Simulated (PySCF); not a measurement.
Gas-phase reaction: AlH(CH₃)₂ + C₂H₂ (acetylene) ⇌ Al(CH₃)₃ + C

Method: PySCF energies plus ideal-gas RRHO corrections (1 bar). † marks an energy on the PBE0/def2-TZVP geometry and frequencies; other levels use their own. MP2 and CCSD(T) freeze the core. Open shells (unrestricted): C (multiplicity 3, electronic degeneracy 9); the rest are closed-shell singlets. Spin-orbit splitting is ignored; it lowers the true energy and changes the entropy of C. Methyl groups turn as free rotors in AlH(CH₃)₂, Al(CH₃)₃. AlH(CH₃)₂: computed as isolated molecules; such fragments, hydroxides, amides, oligomers or adducts are transient or little studied in the gas. MP2 isn't extrapolated to the basis-set limit; its ΔH°(298 K) is 426.2 kJ in def2-SVP and 431.5 kJ in def2-TZVPP. CCSD(T) isn't extrapolated to the basis-set limit. The harmonic model lacks anharmonicity and excited electronic states, which grow with temperature; levels with a mode under 35 cm⁻¹ are left out.

ΔH° and ΔS° at 298 K: CCSD(T)/def2-SVP† 403 kJ, -5 J/K; M06-2X/def2-TZVP† 417 kJ, -5 J/K; MP2/def2-SVP† 426 kJ, -5 J/K; PBE0/def2-QZVP† 416 kJ, -5 J/K; PBE0/def2-TZVP 415 kJ, -5 J/K.

With the heat capacities included, give log10 K (1 bar) at 500, 600, 1000, 1200, 2500 K from CCSD(T)/def2-SVP†, M06-2X/def2-TZVP†, MP2/def2-SVP†, PBE0/def2-QZVP†, PBE0/def2-TZVP.


| T (K) | CCSD(T)/def2-SVP† | M06-2X/def2-TZVP† | MP2/def2-SVP† | PBE0/def2-QZVP† | PBE0/def2-TZVP |
|---|---|---|---|---|---|
| 500 | -42.4 | -43.8 | -44.8 | -43.7 | -43.6 |
| 600 | -35.4 | -36.5 | -37.4 | -36.4 | -36.4 |
| 1000 | -21.3 | -22.0 | -22.5 | -22.0 | -21.9 |
| 1200 | -17.8 | -18.4 | -18.8 | -18.3 | -18.3 |
| 2500 | -8.6 | -8.9 | -9.1 | -8.9 | -8.8 |
